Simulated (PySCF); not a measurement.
Gas-phase reaction: 2 B2H6 + 2 B + 3 Cl2 = 6 BH2Cl

Method: PySCF energies plus ideal-gas RRHO corrections (1 bar). † marks an energy on the PBE0/def2-TZVP geometry and frequencies; other levels use their own. MP2 freezes the core. 6-31G* has spherical d functions here. Open shells (unrestricted): B (multiplicity 2, electronic degeneracy 6); the rest are closed-shell singlets. Spin-orbit splitting is ignored; it lowers the true energy and changes the entropy of B. B3LYP is the form with VWN-RPA correlation. BH2Cl: computed as isolated molecules; such fragments, hydroxides, amides, oligomers or adducts are transient or little studied in the gas. MP2 isn't extrapolated to the basis-set limit; its ΔH°(298 K) is -1898.7 kJ in def2-SVP and -1781.0 kJ in def2-TZVPP. The harmonic model lacks anharmonicity and excited electronic states, which grow with temperature; levels with a mode under 35 cm⁻¹ are left out.

```
level              ΔE electronic, kJ  ΔH°(298 K), kJ  ΔS°(298 K), J/K  ΔG°(1000 K), kJ
-----------------  -----------------  --------------  ---------------  ---------------
B3LYP/6-31G*                   -1795           -1803              -35            -1761
HF/6-31G*                      -1842           -1851              -31            -1814
HF/def2-TZVP†                  -1726           -1735              -34            -1695
M06-2X/def2-TZVP†              -1726           -1735              -34            -1694
MP2/def2-SVP†                  -1889           -1899              -34            -1858
MP2/def2-TZVPP†                -1772           -1781              -34            -1740
r2SCAN/def2-TZVP†              -1715           -1724              -34            -1683
LDA/def2-TZVP†                 -1699           -1708              -34            -1667
```
ΔH° is lowest at MP2/def2-SVP† and highest at LDA/def2-TZVP†. No reference value is set beside these.
